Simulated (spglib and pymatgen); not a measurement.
Hf$_{9}$V$_{4}$S: one structure

```cif
data_Hf18S2V8
_chemical_formula_sum 'Hf18 V8 S2'
_space_group_name_H-M_alt 'P63/mmc'
_space_group_IT_number 194
_space_group_name_Hall '-P 6c 2c'
_cell_length_a 8.57942
_cell_length_b 8.57942
_cell_length_c 8.41254
_cell_angle_alpha 90.000
_cell_angle_beta 90.000
_cell_angle_gamma 120.000
loop_
_atom_site_label
_atom_site_type_symbol
_atom_site_symmetry_multiplicity
_atom_site_Wyckoff_symbol
_atom_site_fract_x
_atom_site_fract_y
_atom_site_fract_z
_atom_site_occupancy
Hf1 Hf 12 k 0.39127 0.19563 0.05113 1
Hf2 Hf 6 h 0.08787 0.54394 0.25000 1
V1 V 2 a 0.00000 0.00000 0.00000 1
V2 V 6 h 0.10699 0.21397 0.25000 1
S1 S 2 d 0.66667 0.33333 0.25000 1
```

Task: List the strongest reflections for neutron radiation (λ = 1.5401 Å).

Result: Simulated powder pattern, neutron, λ = 1.5401 Å (kinematic, ideal powder, no thermal factors, coherent scattering alone; the 30 strongest lines at most, above 1 %, up to 2θ = 90°):

| 2θ (°) | d (Å) | I/Imax (%) | hkl |
|---|---|---|---|
| 11.90 | 7.430 | 50 | (1 0 -1 0) |
| 26.19 | 3.398 | 15 | (2 0 -2 1) |
| 31.83 | 2.808 | 27 | (2 1 -3 0) |
| 32.11 | 2.784 | 100 | (2 0 -2 2) |
| 33.61 | 2.664 | 44 | (2 1 -3 1) |
| 34.14 | 2.624 | 40 | (1 0 -1 3) |
| 36.23 | 2.477 | 28 | (3 0 -3 0) |
| 37.82 | 2.376 | 53 | (3 0 -3 1) |
| 38.50 | 2.336 | 85 | (2 1 -3 2) |
| 40.25 | 2.238 | 53 | (2 0 -2 3) |
| 42.08 | 2.145 | 43 | (2 2 -4 0) |
| 45.67 | 1.984 | 20 | (2 1 -3 3) |
| 49.18 | 1.851 | 15 | (3 1 -4 2) |
| 53.71 | 1.705 | 37 | (3 2 -5 0) |
| 59.64 | 1.549 | 30 | (4 0 -4 3) |
| 60.32 | 1.533 | 37 | (2 0 -2 5) |
| 62.42 | 1.486 | 18 | (5 0 -5 0) |
| 63.83 | 1.457 | 90 | (3 2 -5 3) |
| 64.49 | 1.443 | 17 | (2 1 -3 5) |
| 65.17 | 1.430 | 22 | (3 3 -6 0) |
| 66.68 | 1.401 | 62 | (5 0 -5 2) |
| 67.19 | 1.392 | 63 | (3 0 -3 5) |
| 71.11 | 1.324 | 15 | (3 2 -5 4) |
| 80.04 | 1.197 | 16 | (3 2 -5 5) |
| 81.27 | 1.182 | 15 | (3 3 -6 4) |
| 81.64 | 1.178 | 18 | (5 2 -7 1) |
| 82.06 | 1.173 | 44 | (4 3 -7 2) |
| 82.54 | 1.167 | 33 | (4 1 -5 5) |
| 84.67 | 1.143 | 16 | (2 0 -2 7) |
| 89.35 | 1.095 | 17 | (5 2 -7 3) |

Structure: Materials Project mp-17105, relaxed with DFT. Analysis: spglib and pymatgen, 0.01 Å.
